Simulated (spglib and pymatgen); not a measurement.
Space group Fm-3m (No. 225); a = 10.464 Å, b = 10.464 Å, c = 10.464 Å, α = 90.00°, β = 90.00°, γ = 90.00°

| atom | site | symmetry | x | y | z |
|---|---|---|---|---|---|
| Al | 4a | m-3m | 0.0000 | 0.0000 | 0.0000 |
| Al | 8c | -43m | 0.2500 | 0.2500 | 0.2500 |
| Co | 32f | .3m | 0.3824 | 0.3824 | 0.3824 |
| Co | 48h | m.m2 | 0.0000 | 0.1702 | 0.1702 |
| B | 24e | 4m.m | 0.0000 | 0.0000 | 0.2766 |

Describe the stacking of atomic layers parallel to (111) and the surface mesh of an ideal cut.

Surface mesh 7.399 Å × 7.399 Å, angle 120.0°, area 47.41 Å². The stacking repeats (up to a lateral shift) every 6.041 Å. Layers (atoms within 0.1 Å grouped), per mesh:

```json
[
 {"layer": "1", "height (Å)": "0.00", "atoms": "Co3", "gap to next (Å)": "0.25"},
 {"layer": "2", "height (Å)": "0.25", "atoms": "Co3", "gap to next (Å)": "0.39"},
 {"layer": "3", "height (Å)": "0.64", "atoms": "B3", "gap to next (Å)": "0.16"},
 {"layer": "4", "height (Å)": "0.80", "atoms": "Al", "gap to next (Å)": "0.62"},
 {"layer": "5", "height (Å)": "1.42", "atoms": "Co", "gap to next (Å)": "0.89"},
 {"layer": "6", "height (Å)": "2.31", "atoms": "Co6 Al", "gap to next (Å)": "0.89"},
 {"layer": "7", "height (Å)": "3.20", "atoms": "Co", "gap to next (Å)": "0.62"},
 {"layer": "8", "height (Å)": "3.82", "atoms": "Al", "gap to next (Å)": "0.16"},
 {"layer": "9", "height (Å)": "3.98", "atoms": "B3", "gap to next (Å)": "0.39"},
 {"layer": "10", "height (Å)": "4.37", "atoms": "Co3", "gap to next (Å)": "0.25"},
 {"layer": "11", "height (Å)": "4.62", "atoms": "Co3", "gap to next (Å)": "1.42"}
]
```

Coordinates from mp-505537 of the Materials Project (computed, not measured). Analysis: spglib and pymatgen, 0.01 Å.
